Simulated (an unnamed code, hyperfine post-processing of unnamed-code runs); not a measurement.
# Fermi-contact shifts in LiVP2HO8, part 2 of 2

Wanted: contact shifts and dipolar anisotropies of 7Li, 31P and 1H in paramagnetic LiVP2HO8 at 340 K.

DFT, PBEsol+U, plane-wave PAW, default files, collinear spin, scalar-relativistic.

So far. Step 2 (Saturated spin state): Spin density in the bc plane at fractional x = 0.121, with atoms of P and O and Li within 0.2 Å of it.

**3. Spin flips**

Above the ordering point the moments are not free: their couplings set the Weiss constant, which scales every shift. Reversing one ion measures these couplings, and shows at once how much of each shift that ion sends.

input.yaml reads:

```yaml
crystal:
  lattice:
    - [4.8747918426, 0.0, 0.0]
    - [0.0, 8.0124020024, 0.0]
    - [-1.9413142222, 0.0, 7.2247272682]
  atoms:
    - { symbol: V, position: [0.7412865728, 0.998456228, 0.2340979647], spin: -0.8 }
    - { symbol: V, position: [0.2587134272, 0.498456228, 0.7659020353], spin: 0.8 }
    - { symbol: P, position: [0.628797501, 0.6580006595, 0.4929095183] }
    - { symbol: P, position: [0.371202499, 0.1580006595, 0.5070904817] }
    - { symbol: P, position: [0.1206873439, 0.8464054379, 0.9819020004] }
    - { symbol: P, position: [0.8793126561, 0.3464054379, 0.0180979996] }
    - { symbol: O, position: [0.5982343317, 0.4384459932, 0.9039171421] }
    - { symbol: O, position: [0.7265781373, 0.827481927, 0.4360254437] }
    - { symbol: O, position: [0.5790492081, 0.175953823, 0.3834935088] }
    - { symbol: O, position: [0.5030031574, 0.5490082499, 0.3184589622] }
    - { symbol: O, position: [0.4017656683, 0.9384459932, 0.0960828579] }
    - { symbol: O, position: [0.2082990059, 0.670191249, 0.93627244] }
    - { symbol: O, position: [0.4969968426, 0.0490082499, 0.6815410378] }
    - { symbol: O, position: [0.4209507919, 0.675953823, 0.6165064912] }
    - { symbol: O, position: [0.0662193608, 0.3373675114, 0.8807627947] }
    - { symbol: O, position: [0.991672603, 0.9407278787, 0.8045111655] }
    - { symbol: O, position: [0.2734218627, 0.327481927, 0.5639745563] }
    - { symbol: O, position: [0.1024861763, 0.0569433521, 0.4041069508] }
    - { symbol: O, position: [0.008327397, 0.4407278787, 0.1954888345] }
    - { symbol: O, position: [0.9337806392, 0.8373675114, 0.1192372053] }
    - { symbol: O, position: [0.7917009941, 0.170191249, 0.06372756] }
    - { symbol: O, position: [0.8975138237, 0.5569433521, 0.5958930492] }
    - { symbol: Li, position: [0.152566352, 0.874200907, 0.6043556137] }
    - { symbol: Li, position: [0.847433648, 0.374200907, 0.3956443863] }
    - { symbol: H, position: [0.7108855169, 0.0115847832, 0.7315455155] }
    - { symbol: H, position: [0.2891144831, 0.5115847832, 0.2684544845] }
magnetization:
  spin_polarized: true
kpoints:
  mp_grid: { grid: [5, 3, 3] }
scf:
  lower_state_search: "off"
  occupations: { method: fermi_dirac, width: 0.02 }
hamiltonian:
  xc: pbesol
  hubbard: [{ species: V, l: d, u_eff: 3.25 }]
output:
  efg:
    contact_densities: true
    quadrupole_moments_barn: { V: -0.052, O: -0.02558, Li: -0.0401, H: 0.00285783 }
  forces: false
```

The run is started by

```bash
dft run input.yaml --threads 4 --pin off --max-ram 16384MiB --backend cpu --events-out ev --progress --plain --runs-dir out
```

The log of the run:

```text
[a pick of lines, long numbers rounded; other set-up, energy and force rows are left out]
[...]
atom   1  V  V_zz =    +4.817722   η = 0.1958   by run symmetry: allowed   C_q = -6.0576 MHz
[...]
atom   2  V  V_zz =    +4.817685   η = 0.1958   by run symmetry: allowed   C_q = -6.0575 MHz
[...]
atom   3  P  V_zz =    -1.982998   η = 0.5126   by run symmetry: allowed
[...]
atom   4  P  V_zz =    -1.982991   η = 0.5126   by run symmetry: allowed
[...]
atom   5  P  V_zz =    +3.724229   η = 0.4734   by run symmetry: allowed
[...]
atom   6  P  V_zz =    +3.724230   η = 0.4734   by run symmetry: allowed
[...]
atom   7  O  V_zz =    +9.031609   η = 0.0362   by run symmetry: allowed   C_q = -5.5862 MHz
[...]
atom   8  O  V_zz =   +10.761945   η = 0.2464   by run symmetry: allowed   C_q = -6.6565 MHz
[...]
atom   9  O  V_zz =    +9.724173   η = 0.3879   by run symmetry: allowed   C_q = -6.0146 MHz
[...]
atom  12  O  V_zz =   +10.831381   η = 0.1722   by run symmetry: allowed   C_q = -6.6994 MHz
[...]
atom  13  O  V_zz =   +11.655482   η = 0.5678   by run symmetry: allowed   C_q = -7.2092 MHz
[...]
atom  14  O  V_zz =    +9.724170   η = 0.3879   by run symmetry: allowed   C_q = -6.0146 MHz
[...]
atom  19  O  V_zz =    +8.824182   η = 0.2776   by run symmetry: allowed   C_q = -5.4579 MHz
[...]
atom  20  O  V_zz =    +9.770752   η = 0.1508   by run symmetry: allowed   C_q = -6.0434 MHz
[...]
atom  21  O  V_zz =   +10.831381   η = 0.1722   by run symmetry: allowed   C_q = -6.6994 MHz
[...]
atom  22  O  V_zz =   +10.181741   η = 0.1808   by run symmetry: allowed   C_q = -6.2976 MHz
[...]
atom  23  Li V_zz =    -0.124658   η = 0.8822   by run symmetry: allowed   C_q = +0.1209 MHz
[...]
atom  24  Li V_zz =    -0.124658   η = 0.8822   by run symmetry: allowed   C_q = +0.1209 MHz
[...]
atom  25  H  V_zz =    +1.710089   η = 0.1271   by run symmetry: allowed   C_q = +0.1182 MHz
[...]
atom  26  H  V_zz =    +1.710089   η = 0.1271   by run symmetry: allowed   C_q = +0.1182 MHz
[...]
Occupation matrices written to <dir>
```

Wall time 85 s (4 threads of Intel Xeon Platinum 8259CL at 2.50GHz (Skylake/Cascade Lake), shared host); peak memory 1.8 GiB; 5.5 min of CPU time.

The parallel state has -18151.8683 eV at zero smearing. Each flip reverses one ion with all its periodic images. It gives an energy and, by half the change of the contact field, the share of that set of ions in each shift at 340 K (ppm; atoms of one site can get unlike shares):

```csv
atom reversed,energy (eV),change (meV),Li,P(1),P(2),H,O(1),O(2),O(3)
V1,-18151.8635,4.8,-3.7 / 2.6,157 / 638,97 / 1960,-1.7 / 12,-2170 / 94,-831 / -55,-491 / 60
```

In mean-field theory Θ = ΔE (S + 1) / (6 S k_B): Θ = 28 K. Couplings between an ion and its own images are missing, and in this cell images lie no farther than 1.2 times the shortest distance between magnetic ions, so couplings that may matter are lost and this Θ is not relied on. Θ = 0 is used for the shifts.

**4. Other levels of theory**

Spin transfer to the ligands hangs on how far the functional delocalises the open shell, so other levels show how much the fields depend on it.

Contact fields (T) with all moments parallel; times on 4 threads of Intel Xeon Platinum 8259CL at 2.50GHz (Skylake/Cascade Lake), shared host.

```csv
level,moment (μB),time,Li,P(1),P(2),H,O(1),O(2)
PBEsol +U V 3.25 eV,2.00,73 s,-5.4e-4,0.402,1.04,0.00511,-1.05,-0.448
LDA +U V 3.25 eV,2.00,62 s,7.2e-5,0.360,0.982,0.00499,-1.01,-0.538
PBEsol +U V 2 eV,2.00,68 s,-3.9e-5,0.464,1.16,0.00576,-0.918,-0.360
```

**5. From fields to shifts**

The shift is δ = B · g μB (S + 1) / (3 k_B (T − Θ)) with g = 2; at 340 K and Θ = 0 K one tesla gives 1976 ppm. The anisotropy is a sum over point dipoles on the V ions, scaled alike; on atoms bound to V, spin in their own p shell adds an anisotropy that this leaves out.

```csv
site,nucleus,δ_iso (ppm),with the calculated Θ,reduced anisotropy (ppm),asymmetry
Li,7Li,-1.1,-1.2,137,0.31
P(1),31P,795,866,-107,0.95
P(2),31P,2050,2240,-120,0.78
H,1H,10,11,72,0.51
O(1),17O,-2070,-2260,643,0.10
O(2),17O,-886,-965,435,0.11
O(3),17O,-431,-470,395,0.15
O(4),17O,146,159,46,0.93
O(5),17O,-1580,-1720,517,0.13
O(6),17O,428,467,507,0.15
O(7),17O,285,311,-40,0.92
O(8),17O,-1130,-1230,478,0.13
```

The reduced anisotropy is δ_zz − δ_iso, with zz the principal value farthest from δ_iso. The Weiss constant adds its own doubt: exchange couplings from semilocal functionals with a U can miss even their sign, and a Θ lower by 100 K would lower every shift by 23 %.

31P MAS at 4.7 T (81.1 MHz), 20 kHz, 340 K; contact and dipolar shift alone, no orbital or quadrupolar part; lines under 1.5 % of the strongest are left out. NMR lines, with heights relative to the strongest:

```csv
position (ppm),label,intensity
548.0,P(1) -1,1.6
794.6,P(1) centre,100
1041.3,P(1) +1,1.7
1807.1,P(2) -1,1.9
2053.7,P(2) centre,99
2300.4,P(2) +1,1.9
```

17O MAS at 4.7 T (27.1 MHz), 20 kHz, 340 K; contact and dipolar shift alone, no orbital or quadrupolar part; lines under 1.5 % of the strongest are left out. Lines of the NMR spectrum (strongest = 100):

```csv
position (ppm),label,intensity
-2808.3,O(1) -1,5.3
-2315.6,O(5) -1,3.4
-2071.4,O(1) centre,89
-1863.8,O(8) -1,3.0
-1622.7,O(2) -1,2.4
-1578.6,O(5) centre,93
-1334.4,O(1) +1,4.1
-1168.0,O(3) -1,2.0
-1126.9,O(8) centre,94
-885.8,O(2) centre,95
-841.7,O(5) +1,2.8
-431.1,O(3) centre,96
-389.9,O(8) +1,2.5
-308.5,O(6) -1,3.3
-148.8,O(2) +1,2.1
145.6,O(4) centre,100
285.2,O(7) centre,100
305.9,O(3) +1,1.7
428.4,O(6) centre,93
1165.4,O(6) +1,2.7
```

**6. Summary of results**

```json
{
 "spin of V": "0.50",
 "Weiss constant, mean field (rough, not used)": "28 K",
 "7Li contact shift at 340 K, Θ = 0 K": "-1.1 ppm",
 "31P contact shift at 340 K, Θ = 0 K": "795, 2050 ppm",
 "1H contact shift at 340 K, Θ = 0 K": "10 ppm",
 "17O contact shift at 340 K, Θ = 0 K": "-2070, -886, -431, 146, -1580, 428, 285, -1130 ppm"
}
```

**Reading.** At 340 K the V moments shift 7Li on Li by -1.1 ppm, 31P on P(1) by 795 ppm, 31P on P(2) by 2050 ppm, 1H on H by 10 ppm, 17O on O(1) by -2070 ppm and 17O on O(2) by -886 ppm, scaled with a pure Curie law. No measured Weiss constant is at hand, and the one from single flips is too rough to scale with, so the shifts are given for a pure Curie law; each 30 K of Θ would move them by about 9 %. The calculated Θ of 28 K would multiply them by 1.09. Over the levels shown that keep the moment, the field at Li runs from -5.4e-4 T (PBEsol +U V 3.25 eV) to 7.2e-5 T (LDA +U V 3.25 eV); among the sites in the table it changes sign at Li. On Li the levels differ even in sign, so neither size nor sign of that shift is settled. 1 further run of this session (trial settings, or flips that did not finish) is not shown. All this holds only well above the ordering temperature and the strongest exchange, neither of which is computed. The orbital (chemical) shift and the pseudocontact shift from g anisotropy are not included. The moment is taken as spin only; V in this state can carry an orbital part, which tends to lower the real effective moment. For anions bound to the magnetic ion the point-dipole anisotropy lacks the spin in their own p orbitals, and their lines are broad and relax fast. On O(1), O(3), O(6), O(7) and O(8) total and valence fields differ by over a quarter of the total (by up to 0.78 times the total); that core part hangs on the functional and on the program's treatment of the cores, and where it exceeds the total neither size nor sign of the shift is settled. The dipole sum is for a spherical crystallite; bulk susceptibility, which broadens real lines, and quadrupolar couplings are left out.

[Logs are printed without paths, hosts, clocks, repeated set-up lines and the standing remarks that a program may print on its own settings, such as how far it seeks lower states.]

[Hosts, paths, dates, database ids (printed as entryN), source tags and the programs' standing remarks are cut or masked in the printed files.]
